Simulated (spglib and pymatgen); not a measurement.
Total pair distribution g(r) of the ideal crystal, all pairs weighted alike, broadened by a Gaussian of σ = 0.08 Å:

(r (Å), g(r)): (2.3, 0.00); (2.4, 0.13); (2.5, 1.25); (2.6, 2.47); (2.7, 1.03); (2.8, 0.19); (2.9, 0.95); (3.0, 1.85); (3.1, 0.76); (3.2, 0.06); (3.3, 0.00); (3.4, 0.01); (3.5, 0.25); (3.6, 1.66); (3.7, 2.35); (3.8, 1.28); (3.9, 3.30); (4.0, 3.75); (4.1, 1.34); (4.2, 1.73); (4.3, 1.34); (4.4, 0.22); (4.5, 0.01); (4.6, 0.02); (4.7, 0.38); (4.8, 1.64); (4.9, 1.47); (5.0, 0.29); (5.1, 0.16); (5.2, 0.31); (5.3, 0.13); (5.4, 0.11); (5.5, 0.97); (5.6, 2.12); (5.7, 0.98); (5.8, 0.11); (5.9, 0.13); (6.0, 0.43)

Question: To which candidate does the pair distribution belong?
(A) Cs2RbTmCl6, Fm-3m (No. 225), a = b = c = 11.4874 Å, α = β = γ = 90.00°
(B) K2LiTmCl6, Fm-3m (No. 225), a = b = c = 10.3208 Å, α = β = γ = 90.00°
(C) KRb2TmCl6, Fm-3m (No. 225), a = b = c = 11.1911 Å, α = β = γ = 90.00°

Answer: C, KRb2TmCl6, Fm-3m (No. 225), a = b = c = 11.1911 Å, α = β = γ = 90.00°

Other candidates: Cs2RbTmCl6, DFT-relaxed, Materials Project mp-1111479; K2LiTmCl6, DFT-relaxed, Materials Project mp-1111657.

Structure: Materials Project mp-1114032, relaxed with DFT. By spglib and pymatgen, symprec 0.01 Å.
